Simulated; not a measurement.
# 2H-VOSe monolayer in a perpendicular field, part 2 of 2

What dipole does a perpendicular field induce in the 2H-VOSe monolayer? A positive field points along +c.

Plane-wave DFT, PBE-D3(BJ), built-in PAW (set soft_1); PAW set soft_1.

So far. Step 2 (Relaxing the slab): The lattice constant a goes from 3.073 to 3.009 Å.

## 3. Atoms held, field 0

A sawtooth potential applies the field, turning back in the middle of the vacuum. With the dipole correction the typed value is the field outside the slab. The induced dipole is small, so the SCF threshold is tight.

The cell differs from the one that the last finished run ended in (c 36.838 → 20.695 Å).

The input, input.yaml:

```yaml
crystal:
  lattice:
    - [3.0094203311, 0.0, 0.0]
    - [-1.5047101655, 2.6062344574, 0.0]
    - [0.0, 0.0, 20.6945971635]
  atoms:
    - { symbol: Se, position: [0.3333333333, 0.6666666667, 0.4348961195], spin: -0.03 }
    - { symbol: V, position: [0.0, 0.0, 0.5213291263], spin: 0.43 }
    - { symbol: O, position: [0.3333333333, 0.6666666667, 0.5651038805], spin: 0.05 }
magnetization:
  spin_polarized: true
kpoints:
  mp_grid: { grid: [18, 18, 1] }
  band_path:
    path: [[0, 0, 0], [0.5, 0, 0], [0.33333333, 0.33333333, 0], [0, 0, 0]]
    npoints: 16
hamiltonian:
  xc: pbe
  dispersion: d3bj
  pseudopotentials: { kind: paw, paw: { folder: soft_1 } }
scf:
  occupations: { method: fermi_dirac, width: 0.02585 }
  convergence: { dr2_threshold: 1.0e-10 }
efield:
  axis: 3
  dipole_correction: true
  ramp_position: 0.97
  ramp_width: 0.06
  amplitude: 0
output:
  dos: { projected: true, e_range: [-6, 5] }
  write_potential: true
  write_density: true
  volumetric_format: npy
  elf: true
```

Run with:

```
$ dft run input.yaml --threads 2 --pin off --max-ram 3072MiB --backend cpu --events-out ev --progress --plain --runs-dir out
```

Numbers of over 12 decimals in the logs are rounded to 6 here.

The program printed:

```text
[...]
Crystal: 3 atoms, lattice volume = 162.313 Å³
Basis set: ecut = 420 eV, 3057 PW (Γ)
Bands: 22, of which v1, the nominal top of the filled ones, is band 18 counted from 1 (17 counted from 0)
Symmetry: 6 space group operations
k-points: 37 of 324 (time reversal used)
[...]
Starting moments: Σ|m| = 0.51 μB on 3 of 3 sites
[...]
SCF iter   1: F=—  HF=-8948.262369 eV  |F-HF|=—  |Δ(HF+E_count)|=         —  Δρ=2.20e-2 (↑2.20e-2 ↓2.02e-2)  dr2=3.66e0  dr2_m=8.89e-3  M=0.426 μB ∫|m|=0.435 μB  β_m=1.00  ethr=3.10e-3  p=0.000 e·Å  D=5.49e-7 V/Å  ΔV_dip=-0.00 eV  dr2_dipole=7.07e-2  V_vac-E_F(+/−)=5.89/5.89 eV  ⟨swp⟩=9.4  Hψ=9009  notcnv=0
[...]
efield: sawtooth ramp at fractional position 0.9700 (set: `efield.ramp_position`, or a place that a band, a saddle search or an elastic batch's reference lends), width 0.0600; the density the first Hamiltonian is built on has a dipole p = 0.000 e·Å; the dipole correction subtracts the counter field D = 5.49e-7 V/Å, which shifts the + side's vacuum level by -0.00 eV against the − side's; the planar-averaged density in the ramp window peaks in size at 1.8e-5 e/Å³
[...]
SCF iter   2: F=—  HF=-8949.654402 eV  |F-HF|=—  |Δ(HF+E_count)|=    1.39e0  Δρ=1.16e-2 (↑1.09e-2 ↓1.16e-2)  dr2=1.05e0  dr2_m=3.30e-3  M=0.508 μB ∫|m|=0.518 μB  β_m=0.44  ethr=3.10e-3  p=-0.014 e·Å  D=-1.55e-2 V/Å  ΔV_dip=0.32 eV  dr2_dipole=2.37e-2  V_vac-E_F(+/−)=5.36/5.04 eV  ⟨swp⟩=2.4  Hψ=3196  notcnv=0  defer=12
density mixer auto → msr1: a metal under ldos (density of states about μ 1.18 of a free-electron gas's, 12 screened modes)
SCF iter   3: F=—  HF=-8951.087851 eV  |F-HF|=—  |Δ(HF+E_count)|=    1.43e0  Δρ=6.06e-3 (↑4.94e-3 ↓6.06e-3)  dr2=1.03e-1  dr2_m=1.78e-2  M=0.609 μB ∫|m|=0.649 μB  β_m=0.61  ethr=2.99e-3  p=-0.018 e·Å  D=-2.05e-2 V/Å  ΔV_dip=0.42 eV  dr2_dipole=7.41e-3  V_vac-E_F(+/−)=5.05/4.62 eV  ⟨swp⟩=2.1  Hψ=2813  notcnv=0  defer=12
[...]
SCF iter  13: F=-8951.173169 eV  HF=-8951.173169 eV  |F-HF|=1.09e-11  |Δ(HF+E_count)|=  1.06e-10  Δρ=2.20e-8 (↑1.59e-8 ↓2.20e-8)  dr2=1.19e-12  dr2_m=1.53e-13  M=0.657 μB ∫|m|=0.759 μB  ethr=1.00e-12  p=-0.049 e·Å  D=-5.50e-2 V/Å  ΔV_dip=1.14 eV  dr2_dipole=4.71e-14  V_vac-E_F(+/−)=5.81/4.67 eV  ⟨swp⟩=3.7  Hψ=5315  notcnv=0
SCF 1 converged in 13 iterations: F = -8951.173169 eV  dr2 = 1.19e-12
[...]
NSCF: frozen V_eff on 49 k-points
efield: sawtooth ramp at fractional position 0.9700 (kept from the solve that this one continues, or follows in the run), width 0.0600; the density the first Hamiltonian is built on has a dipole p = -0.049 e·Å; the dipole correction subtracts the counter field D = -5.50e-2 V/Å, which shifts the + side's vacuum level by +1.14 eV against the − side's; the planar-averaged density in the ramp window peaks in size at 1.7e-5 e/Å³
SCF converged after 13 iterations
Magnetization: 0.6573 μB (17.8287 up, 17.1713 down)
Absolute magnetization: 0.7578 μB (∫|ρ↑−ρ↓|, with the PAW one-centre terms)
[...]
Per-site moments (μB) at R_I (Å): [(-0.035177, 1.028632), (0.435136, 0.808282), (0.056994, 0.808282)]
Free energy (F): -8951.173169 eV
[...]
Internal energy: -8951.168767 eV  (E = F + TS)
E sigma→0 (E₀):  -8951.170968 eV
Entropy (-TS):   -0.004402 eV (-1.467 meV/atom)
Fermi energy:    -0.803987 eV
Dipole field:    D = -0.055025 V/Å  (p = -0.049357 e·Å, saw-weighted, corrected)
Work function:   Φ+ = 5.8073 eV   Φ− = 4.6686 eV
Levels:          The Fermi level and band energies are counted from a zero that moves with the ramp; work functions are not
[...]
--- Band table (eV; the first three rows and the last of 74) ---
  k-point 0 ↑: bands = [... 14 lower, -4.2978, -1.5958, -1.5958, -0.0004, 1.4684, 1.4684, 2.3510, 2.3510]
  k-point 1 ↑: bands = [... 14 lower, -4.2453, -1.6870, -1.6309, -0.0452, 1.4183, 1.4828, 2.0528, 2.2917]
  k-point 2 ↑: bands = [... 14 lower, -4.1078, -1.9888, -1.7222, -0.2054, 1.1697, 1.4875, 1.5985, 2.1638]
  k-point 36 ↓: bands = [... 14 lower, -5.4117, -5.0777, -2.6941, -0.9841, 0.2781, 1.1907, 1.8754, 2.0188]
```

Wall time 24 s (2 threads of Arm Neoverse V2, shared host); peak memory 0.6 GiB; 47 s of CPU time.

Reading the cycles: dr2 is the Hartree energy of the density residual (eV), the measure of convergence; HF is the Harris–Foulkes estimate of the energy, which meets the free energy F at convergence.

Numbers from this step:

| Item | Value |
| --- | --- |
| energy at zero smearing | -8951.1710 eV |
| total moment | 0.6573 μB |
| site moments | -0.03518, 0.4351, 0.05699 μB |
| work function, upper face | 5.807 eV |
| work function, lower face | 4.669 eV |
| dipole along the normal | -0.04936 e·Å |
| step between the vacuum levels | 1.139 eV |

Running mean over a fixed 2.7 Å (it still follows the layers) of the planar mean; the ramp of the sawtooth is left out. The electron's electrostatic potential energy less the Fermi level by z:

```csv
z (Å),electron's electrostatic potential energy less the Fermi level (eV)
3.0,4.67
3.5,4.67
4.0,4.67
4.5,4.67
5.0,4.67
5.5,4.66
6.0,4.61
6.5,4.40
7.0,3.48
7.5,1.71
8.0,-0.114
8.5,-1.95
9.0,-4.02
9.5,-6.79
10.0,-8.62
10.5,-9.43
11.0,-8.59
11.5,-6.77
12.0,-3.73
12.5,-0.156
13.0,3.16
13.5,5.19
14.0,5.72
14.5,5.79
15.0,5.80
15.5,5.81
16.0,5.81
16.5,5.81
17.0,5.81
17.5,5.81
```

The density of states has structure finer than the step of the table below, so its rows give means over 0.2 eV, whole bins alone (the curve runs from -6 to 1.99 eV). Peaks (eV: height): total -5.89: 6.11, -5.83: 5.95, -5.75: 5.70, -4.87: 9.92, -4.73: 11.0, 1.39: 10.9, 1.80: 5.58; up -5.89: 3.80, -4.87: 7.67, -2.31: 2.70, -2.22: 2.78, -0.46: 4.70, 0.95: 2.62, 1.28: 3.42; down -5.83: 4.07, -5.75: 4.86, -4.73: 9.72, -4.46: 3.21, 0.07: 4.79, 1.39: 9.36, 1.80: 5.14.

Table of density of states by energy, zero at the Fermi level; means over each step; values in states/eV a cell:

```csv
energy (eV),total,up,down
-5.8,4.87,1.74,3.13
-5.6,2.65,1.54,1.10
-5.4,3.16,1.64,1.52
-5.2,1.48,0.352,1.13
-5.0,3.15,2.58,0.576
-4.8,6.66,2.67,3.99
-4.6,3.34,1.64,1.70
-4.4,2.30,0.774,1.53
-4.2,1.16,0.485,0.677
-4.0,0.718,0.340,0.378
-3.8,0.607,0.302,0.305
-3.6,0.570,0.287,0.283
-3.4,0.874,0.511,0.363
-3.2,1.19,0.644,0.548
-3.0,1.45,0.713,0.739
-2.8,0.739,0.294,0.445
-2.6,2.30,1.42,0.882
-2.4,2.69,1.52,1.17
-2.2,2.48,1.22,1.26
-2.0,3.03,1.30,1.73
-1.8,0.964,0.474,0.490
-1.6,0.972,0.532,0.440
-1.4,1.41,0.886,0.525
-1.2,1.69,0.885,0.809
-1.0,1.14,0.526,0.610
-0.8,0.835,0.366,0.469
-0.6,1.40,0.989,0.408
-0.4,2.56,2.44,0.121
-0.2,0.643,0.436,0.207
0.0,2.37,0.280,2.09
0.2,1.68,0.217,1.46
0.4,0.731,0.365,0.366
0.6,1.30,1.04,0.257
0.8,1.72,1.52,0.203
1.0,1.75,1.51,0.238
1.2,3.33,2.02,1.32
1.4,4.64,1.63,3.01
1.6,1.44,0.804,0.640
1.8,3.18,0.440,2.74
```

Projected DOS per atom over height of the atomic layer and energy from the Fermi level. Layers: Se V O from below.

Ten even steps from '_' (0.03 states/eV) to '@' (3.46 states/eV), each cell a mean:
```
..++__
..**__
__++__
__--__
__..__
__==__
__--__
__::__
..::__
....__
::..__
--....
--....
..____
..____
..____
..____
..__--
..::@@
__..--
::..==
::::**
```
Columns: height of the atomic layer (Å) from 9 to 11.7 (not evenly spaced); rows upwards: energy from the Fermi level (eV) from -5.96 to 1.96.

Projected DOS per atom, spin up over height of the atomic layer and energy from the Fermi level. Layers: Se V O from below.

Ten even steps from '0' (0.01 states/eV) to '9' (1.57 states/eV), each cell a mean:
```
010
160
170
070
010
010
071
020
120
220
110
421
411
100
200
100
100
102
129
025
224
225
```
Columns: height of the atomic layer (Å) from 9 to 11.7 (not evenly spaced); rows upwards: energy from the Fermi level (eV) from -5.96 to 1.96.

Projected DOS per atom, spin down over height of the atomic layer and energy from the Fermi level. Layers: Se V O from below.

Values in states/eV, 22 rows by 3 columns, each cell a mean:
```
0.38 1.59 0.10
0.27 1.46 0.11
0.05 0.60 0.06
0.01 0.16 0.05
0.03 0.37 0.08
0.12 1.41 0.22
0.03 0.10 0.00
0.14 0.30 0.00
0.35 0.33 0.02
0.29 0.18 0.03
0.50 0.23 0.17
0.68 0.28 0.23
0.56 0.17 0.19
0.37 0.11 0.13
0.31 0.08 0.09
0.20 0.04 0.05
0.22 0.03 0.13
0.28 0.12 0.88
0.34 0.61 1.89
0.17 0.19 0.45
0.37 0.29 0.65
0.54 0.54 1.26
```
Columns: height of the atomic layer (Å) from 9 to 11.7 (not evenly spaced); rows upwards: energy from the Fermi level (eV) from -5.96 to 1.96.

Deep bands are left out, so band numbers here count from the lowest band kept and differ from the log's. Electronic bands along the path, in eV, zero at the Fermi level; # counts the bands kept:

```csv
point,up #5,up #6,up #7,up #8,down #5,down #6,down #7,down #8
Γ,-0.79,-0.79,0.80,2.27,-0.41,-0.41,1.36,2.57
halfway,-2.71,-1.17,-0.21,1.09,-2.62,-0.90,0.32,1.47
M,-2.31,-1.21,-0.41,0.75,-2.17,-1.10,0.11,1.33
halfway,-3.00,-2.11,-0.45,0.57,-2.92,-2.00,0.11,1.18
K,-4.35,-2.00,-0.76,0.43,-4.27,-1.89,-0.18,1.08
halfway,-2.65,-1.85,-0.30,0.98,-2.54,-1.68,0.23,1.38
Γ,-0.79,-0.79,0.80,2.27,-0.41,-0.41,1.36,2.57
```

Spin density in the ca plane at fractional y = 0.667, with atoms of Se and O within 0.2 Å of it.

Ten even steps from '0' (-0.92 × 1e-2 e/Å³) to '9' (8.57 × 1e-2 e/Å³), each cell a mean:
```
00000000000000000000001268421110000000000000
00000000000000000000001268421110000000000000
00000000000000000000001244211110000000000000
00000000000000000000000111122111000000000000
00000000000000000000100001587211000000000000
00000000000000000001100001698311000000000000
00000000000000000000000111133111000000000000
00000000000000000000001243211110000000000000
```
Columns run along c (16.0 Å, from fractional 0.09 to 0.86 of the cell), rows up along a (3.0 Å). Atoms in or near the plane, at fractional coordinates: Se at (0.43, 0.33), O at (0.57, 0.33).

Electrostatic potential energy in the ca plane at fractional y = 0.667, with atoms of Se and O within 0.2 Å of it. With pseudopotentials it is smooth inside the atoms' cores, unlike the true potential.

Values in eV, 5 rows by 16 columns, each cell a mean:
```
  4   4   4   4   4   4   2  -1  -8 -13   2   5   5   5   5   5
  4   4   4   4   4   4  -1  -9  -6  -8   1   5   5   5   5   5
  4   4   4   4   4   3 -10  -9  -7 -12 -11   5   5   5   5   5
  4   4   4   4   4   3 -10  -3  -8 -14 -14   5   5   5   5   5
  4   4   4   4   4   4  -5 -15  -5  -7  -2   5   5   5   5   5
```
Columns run along c (16.0 Å, from fractional 0.09 to 0.86 of the cell; values clipped at the 3rd and 97th percentile), rows up along a (3.0 Å). Atoms in or near the plane, at fractional coordinates: Se at (0.43, 0.33), O at (0.57, 0.33).

Valence density in the ca plane at fractional y = 0.667, with atoms of Se and O within 0.2 Å of it. It is the smooth field of the valence electrons, not physical close to the nuclei.

Ten steps, logarithmic in the rise over the least value, from '0' (0 e/Å³) to '9' (34 e/Å³), each cell a mean:
```
00000000000000000001111112100000000000000000
00000000000000000001111112100000000000000000
00000000000000000011211111111000000000000000
00000000000000000124432111343100000000000000
00000000000000000248962112565310000000000000
00000000000000000249962112565310000000000000
00000000000000000124532112343200000000000000
00000000000000000012221111121000000000000000
```
Columns run along c (16.0 Å, from fractional 0.09 to 0.86 of the cell), rows up along a (3.0 Å). Atoms in or near the plane, at fractional coordinates: Se at (0.43, 0.33), O at (0.57, 0.33).

The work function of the upper face is 5.81 eV.

## 4. Atoms held, field 0.1 V/Å

input.yaml, as its differences from that of step 3:

```diff
@@ -26,7 +26,6 @@
   dipole_correction: true
-  ramp_position: 0.97
-  ramp_width: 0.06
-  amplitude: 0
+  ramp_position: 0.9208
+  ramp_width: 0.1324
+  amplitude: 0.1
 output:
-  dos: { projected: true, e_range: [-6, 5] }
   write_potential: true
@@ -34,2 +33 @@
   volumetric_format: npy
-  elf: true
```

The program printed:

```text
[...]
Crystal: 3 atoms, lattice volume = 162.313 Å³
Basis set: ecut = 420 eV, 3057 PW (Γ)
Bands: 22, of which v1, the nominal top of the filled ones, is band 18 counted from 1 (17 counted from 0)
Symmetry: 6 space group operations
k-points: 37 of 324 (time reversal used)
[...]
Starting moments: Σ|m| = 0.51 μB on 3 of 3 sites
[...]
k-point 0 ↑: bands = [... 14 lower, -4.2943, -1.5852, -1.5852, 0.0165, 1.4814, 1.4814, 2.3570, 2.3570]
  k-point 1 ↑: bands = [... 14 lower, -4.2418, -1.6765, -1.6204, -0.0287, 1.4314, 1.4958, 2.0580, 2.2978]
  k-point 2 ↑: bands = [... 14 lower, -4.1042, -1.9791, -1.7120, -0.1898, 1.1781, 1.5001, 1.6103, 2.1703]
  k-point 36 ↓: bands = [... 14 lower, -5.3951, -5.0616, -2.6850, -0.9744, 0.2890, 1.1981, 1.8854, 2.0256]
[key lines of the parts left out:]
SCF converged after 13 iterations
Magnetization: 0.6569 μB (17.8284 up, 17.1716 down)
Free energy (F): -8951.169196 eV
Fermi energy:    -0.791840 eV
Dipole field:    D = -0.033558 V/Å  (p = -0.030101 e·Å, saw-weighted, corrected)
```

The job ended after 24 s (2 threads; peak memory 0.6 GiB).

The dipole is -0.0301 e·Å, 0.0193 e·Å from its value without field.

## 5. Single point, field -0.1 V/Å

input.yaml, as its differences from that of step 4:

```diff
@@ -28,3 +28,3 @@
   ramp_width: 0.1324
-  amplitude: 0.1
+  amplitude: -0.1
 output:
```

The program printed:

```text
[...]
Crystal: 3 atoms, lattice volume = 162.313 Å³
Basis set: ecut = 420 eV, 3057 PW (Γ)
Bands: 22, of which v1, the nominal top of the filled ones, is band 18 counted from 1 (17 counted from 0)
Symmetry: 6 space group operations
k-points: 37 of 324 (time reversal used)
[...]
Starting moments: Σ|m| = 0.51 μB on 3 of 3 sites
[...]
k-point 0 ↑: bands = [... 14 lower, -4.2723, -1.5775, -1.5775, 0.0115, 1.4844, 1.4844, 2.3740, 2.3740]
  k-point 1 ↑: bands = [... 14 lower, -4.2198, -1.6684, -1.6125, -0.0329, 1.4341, 1.4988, 2.0763, 2.3147]
  k-point 2 ↑: bands = [... 14 lower, -4.0824, -1.9695, -1.7035, -0.1921, 1.1900, 1.5039, 1.6156, 2.1864]
  k-point 36 ↓: bands = [... 14 lower, -5.3994, -5.0648, -2.6741, -0.9649, 0.2962, 1.2123, 1.8943, 2.0410]
[key lines of the parts left out:]
SCF converged after 13 iterations
Magnetization: 0.6577 μB (17.8289 up, 17.1711 down)
Free energy (F): -8951.179066 eV
Fermi energy:    -0.787193 eV
Dipole field:    D = -0.076461 V/Å  (p = -0.068585 e·Å, saw-weighted, corrected)
```

It took 23 s on 2 threads; peak memory 0.6 GiB; 46 s of CPU time.

The dipole is -0.0686 e·Å, -0.0192 e·Å from its value without field.

## 6. Response, atoms held

This step: plane-wave DFT, PBE-D3(BJ), built-in PAW (set soft_1); response to a field along the normal, atoms held; PAW set soft_1.

The dipoles give the slope, and the difference of two potentials shows where the field is screened.

This step gave:

```yaml
equivalent_conductor_thickness_p_eps_0ae: 4.439 Å
distance_between_the_outer_atoms: 2.695 Å
```

Dipole of the cell against applied field:

```csv
applied field (V/Å),dipole of the cell (e·Å)
-0.1000,-0.0686
0.0000,-0.0494
0.1000,-0.0301
```

The total moment stays at 0.657 μB for applied field from -0.1 to 0.1 V/Å.

Local field over the applied field, running mean. From the potentials at -0.1 and 0.1 V/Å; running mean over 2.5 Å. Local field over applied field against z:

```csv
z (Å),local field over applied field
4.02,1.000
4.46,0.999
4.89,0.997
5.32,0.991
5.75,0.976
6.18,0.943
6.61,0.874
7.04,0.760
7.47,0.615
7.90,0.461
8.34,0.304
8.77,0.167
9.20,0.0836
9.63,0.0506
10.06,0.0373
10.63,0.0701
11.07,0.142
11.50,0.252
11.93,0.383
12.36,0.536
12.79,0.690
13.22,0.821
13.65,0.918
14.08,0.968
14.52,0.989
14.95,0.996
15.38,0.999
15.81,1.000
16.24,1.000
16.67,1.000
```

Electrons, planar mean, per unit field. Induced electron density against z:

```csv
z (Å),induced electron density (e/Å³ per V/Å)
4.02,1.6e-6
4.31,3.3e-6
4.74,9.6e-6
5.03,2.0e-5
5.46,5.5e-5
5.75,1.1e-4
6.04,2.0e-4
6.47,4.9e-4
6.75,8.7e-4
7.04,0.00146
7.47,0.00280
7.76,0.00360
8.19,0.00296
8.48,0.00133
8.77,8.9e-4
9.20,0.00105
9.49,7.5e-4
9.77,-6.1e-4
10.20,-0.00150
10.49,-1.5e-4
10.92,8.2e-4
11.21,-0.00114
11.50,-0.00214
11.93,-0.00215
12.22,-0.00376
12.50,-0.00352
12.93,-0.00181
13.22,-1.0e-3
13.65,-3.7e-4
13.94,-1.8e-4
14.23,-8.6e-5
14.66,-2.7e-5
14.95,-1.2e-5
15.23,-5.5e-6
15.66,-1.6e-6
15.95,-6.9e-7
16.38,-2.0e-7
16.67,-7.6e-8
```

By hand: between -0.1 and 0.1 V/Å the dipole changes by 0.03848 e·Å, a slope of 0.1924 e·Å²/V. A perfect conductor of thickness t has p = ε₀AEt, so t = 180.95 × 0.1924 / 7.843 = 4.44 Å (e/ε₀ = 180.95 V·Å, A in Å²).

The induced dipole is that of a conductor 4.44 Å thick.

## 7. Results

```yaml
gap_without_field: none
work_function_upper_face: 5.81 eV
step_between_the_vacuum_levels: 1.14 eV
equivalent_conductor_thickness_atoms_held: 4.44 Å
```

**Reading.** The induced dipole equals that of a perfect conductor 4.44 Å thick, while the outer atoms lie 2.69 Å apart. The two faces differ: the vacuum level above lies 1.14 eV higher than the one below. There is no gap over 0.03 eV, with or without the field. For an open d or f shell that can be the fault of a semilocal functional without a Hubbard term. The magnetic order is the one reached from the typed start; other orders were not compared. Spin-orbit coupling is left out.

[Logs are printed without paths, hosts, clocks, repeated set-up lines and the standing remarks that a program may print on its own settings, such as how far it seeks lower states.]

[Hosts, paths, dates, database ids (printed as entryN), source tags and the programs' standing remarks are cut or masked in the printed files.]

[Maps of the electrostatic potential energy from the program leave out the sawtooth potential of an applied field or a dipole correction, so their vacuum need not be flat; planar profiles and work functions include it.]
